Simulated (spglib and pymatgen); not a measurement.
This cell was written in a non-standard basis with a shifted origin.

```xyz
3
Lattice="0.9823 2.2098 -1.4835 4.1221 -0.3210 -3.1742 -3.8564 0.3505 -2.0315" Properties=species:S:1:pos:R:3 pbc="T T T"
Re    -0.2670     0.8517    -1.3123
Ti     1.2321     0.8365    -4.1606
Ti    -1.5003     0.8964    -3.6697
```

Determine the space group and list the independent atoms.

Trigonal, point group -3m, Pearson symbol hP3; the primitive cell holds 3 atoms. Sites, in one of the equivalent choices of origin:

Space group P-3m1 (No. 164); a = b = 4.373 Å, c = 2.837 Å, α = β = 90.00°, γ = 120.00°

```tsv
atom	site	symmetry	x	y	z
Ti	2d	3m.	0.3333	0.6667	0.2963
Re	1a	-3m.	0.0000	0.0000	0.0000
```

Structure: Materials Project mp-1018125, relaxed with DFT. Worked out with spglib and pymatgen to 0.01 Å.
